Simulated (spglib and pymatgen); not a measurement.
Simulated powder pattern, Cu Kα, λ = 1.54184 Å (kinematic, ideal powder, no thermal factors, no anomalous dispersion; the 14 strongest lines at most, above 1 %, up to 2θ = 90°):

```tsv
2θ (°)	I/Imax (%)
18.00	20
23.07	13
30.17	6.8
34.71	13
35.36	100
36.47	18
43.20	34
47.15	7.0
48.04	11
57.78	20
62.74	11
64.92	16
74.12	24
74.80	9.4
```

Problem. To which candidate does the pattern belong?
A. Ho(SiPt)2, I4/mmm (No. 139), a = b = 4.1887 Å, c = 9.8538 Å, α = β = γ = 90.00°
B. Pr2Si5Pt3, Ibam (No. 72), a = 10.0539 Å, b = 11.7078 Å, c = 6.1398 Å, α = β = γ = 90.00°
C. Ho5(In2Pt)2, Pbam (No. 55), a = 8.0380 Å, b = 18.0954 Å, c = 3.6093 Å, α = β = γ = 90.00°
D. Nd(SiPt)2, I4/mmm (No. 139), a = b = 4.2515 Å, c = 9.9866 Å, α = β = γ = 90.00°

Solution. A, Ho(SiPt)2, I4/mmm (No. 139), a = b = 4.1887 Å, c = 9.8538 Å, α = β = γ = 90.00°

Other candidates: Nd(SiPt)2, DFT-relaxed, Materials Project mp-20950; Ho5(In2Pt)2, DFT-relaxed, Materials Project mp-1212246; Pr2Si5Pt3, DFT-relaxed, Materials Project mp-1106159.

The structure is the DFT-relaxed one (GGA, GGA+U or r2SCAN) of Materials Project entry mp-571665. Analysis: spglib and pymatgen, 0.01 Å.
